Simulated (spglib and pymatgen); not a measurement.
```cif
data_Na12Si4Te12
_chemical_formula_sum 'Na12 Si4 Te12'
_space_group_name_H-M_alt 'P21/c'
_space_group_IT_number 14
_space_group_name_Hall '-P 2ybc'
_cell_length_a 8.89278
_cell_length_b 12.89722
_cell_length_c 9.01841
_cell_angle_alpha 90.000
_cell_angle_beta 120.378
_cell_angle_gamma 90.000
loop_
_atom_site_label
_atom_site_type_symbol
_atom_site_symmetry_multiplicity
_atom_site_Wyckoff_symbol
_atom_site_fract_x
_atom_site_fract_y
_atom_site_fract_z
_atom_site_occupancy
Na1 Na 4 e 0.02914 0.77094 0.27641 1
Na2 Na 4 e 0.27353 0.05783 0.47350 1
Na3 Na 4 e 0.49391 0.34805 0.47924 1
Si1 Si 4 e 0.14651 0.00924 0.03250 1
Te1 Te 4 e 0.66494 0.37703 0.24051 1
Te2 Te 4 e 0.15093 0.52548 0.25839 1
Te3 Te 4 e 0.24970 0.19267 0.13596 1
```

Q: How many optical modes are there at Γ, of which symmetry, and which show in IR and Raman spectra?

A: Point group 2/m, 28 atoms in the primitive cell, 84 modes. Γ = 21Ag + 21Bg + 21Au + 21Bu. Acoustic: Au + 2Bu. IR active: 20Au + 19Bu. Raman active: 21Ag + 21Bg. Silent: none. (Labels as in phonopy's character tables, standard setting.)

Structure: Materials Project mp-17291, relaxed with DFT. By spglib and pymatgen, symprec 0.01 Å.
